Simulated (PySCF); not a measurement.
C2H9F3Si3, SMILES F[Si]([SiH2][SiH](C)C)(F)F (GFN2-xTB optimised geometry):

```
17

Si     0.144     2.536    -1.619
F      0.124     4.127    -1.538
F     -0.399     2.290    -3.098
F      1.705     2.256    -1.811
Si    -0.820     1.255     0.000
Si    -0.029    -0.945     0.000
C     -0.652    -1.861     1.550
C      1.876    -0.945     0.000
H     -0.596     1.954     1.281
H     -2.279     1.348    -0.190
H     -0.487    -1.702    -1.184
H     -0.324    -1.368     2.460
H     -1.737    -1.897     1.572
H     -0.290    -2.884     1.584
H      2.279    -1.954    -0.036
H      2.269    -0.407    -0.858
H      2.273    -0.469     0.893
```

Calculation: PySCF with PBE0/def2-SVP.

Task: What are the frontier orbital energies and the dipole moment?

Result: HOMO-2 -9.42 eV, HOMO-1 -9.13 eV, HOMO -8.63 eV, LUMO -0.65 eV, LUMO+1 -0.59 eV; dipole moment 4.18 D.

On the same geometry PBE/def2-SVP (PySCF) gives HOMO-2 -8.04 eV, HOMO-1 -7.77 eV, HOMO -7.40 eV, LUMO -1.38 eV, LUMO+1 -1.33 eV; dipole moment 3.93 D.

Meta-Löwdin charges at PBE0/def2-SVP: Si1 1.35, F2 -0.46, F3 -0.46, F4 -0.47, Si5 0.03, Si6 0.55, C7 -0.53, C8 -0.54, H9 -0.05, H10 -0.05, H11 -0.09, H12 0.12, H13 0.12, H14 0.12, H15 0.12, H16 0.12, H17 0.12.
